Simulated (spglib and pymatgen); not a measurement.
# ScSiIr in Pnma

Space group Pnma (No. 62); a = 6.485 Å, b = 4.059 Å, c = 7.278 Å, α = 90.00°, β = 90.00°, γ = 90.00°

```json
[
 {"atom": "Sc", "site": "4c", "symmetry": ".m.", "x": "0.0097", "y": "0.2500", "z": "0.6860"},
 {"atom": "Si", "site": "4c", "symmetry": ".m.", "x": "0.2908", "y": "0.2500", "z": "0.3795"},
 {"atom": "Ir", "site": "4c", "symmetry": ".m.", "x": "0.1605", "y": "0.2500", "z": "0.0605"}
]
```

**Question.** Expand the sites to the full conventional cell.

**Answer.** 12 atoms, in fractional coordinates:

```tsv
atom	x	y	z
Sc	0.0097	0.2500	0.6860
Sc	0.4903	0.7500	0.1860
Sc	0.5097	0.2500	0.8140
Sc	0.9903	0.7500	0.3140
Si	0.2092	0.7500	0.8795
Si	0.2908	0.2500	0.3795
Si	0.7092	0.7500	0.6205
Si	0.7908	0.2500	0.1205
Ir	0.1605	0.2500	0.0605
Ir	0.3395	0.7500	0.5605
Ir	0.6605	0.2500	0.4395
Ir	0.8395	0.7500	0.9395
```

The structure is the DFT-relaxed one (GGA, GGA+U or r2SCAN) of Materials Project entry mp-1095563. (spglib and pymatgen; tolerance 0.01 Å.)
